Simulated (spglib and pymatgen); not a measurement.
## CeAl₃Pd₂ in P6/mmm

Space group P6/mmm (No. 191); a = b = 5.4327 Å, c = 4.2254 Å, α = β = 90.00°, γ = 120.00°

| atom | site | symmetry | x | y | z |
|---|---|---|---|---|---|
| Ce | 1a | 6/mmm | 0.0000 | 0.0000 | 0.0000 |
| Al | 3g | mmm | 0.5000 | 0.5000 | 0.5000 |
| Pd | 2c | -6m2 | 0.3333 | 0.6667 | 0.0000 |

All Ce atoms are moved by 0.15 Å along [010], the rest is kept.

Question: Give the symmetry of the changed crystal and its independent sites.

Answer: Orthorhombic, point group mm2 (order 4, from 24), Pearson symbol oS12. Geometry alone; nothing is said of energy. Sites in one of the equivalent settings:

Space group Amm2 (No. 38); a = 4.225 Å, b = 9.410 Å, c = 5.433 Å, α = β = γ = 90.00°

```json
[
 {"atom": "Ce", "site": "2a", "symmetry": "mm2", "x": "0.0000", "y": "0.0000", "z": "0.0276"},
 {"atom": "Al", "site": "4e", "symmetry": "m..", "x": "0.5000", "y": "0.2500", "z": "0.2500"},
 {"atom": "Al", "site": "2b", "symmetry": "mm2", "x": "0.5000", "y": "0.0000", "z": "0.5000"},
 {"atom": "Pd", "site": "4d", "symmetry": "m..", "x": "0.0000", "y": "0.3333", "z": "0.0000"}
]
```

Structure: Materials Project mp-4785, relaxed with DFT. By spglib and pymatgen, symprec 0.01 Å.
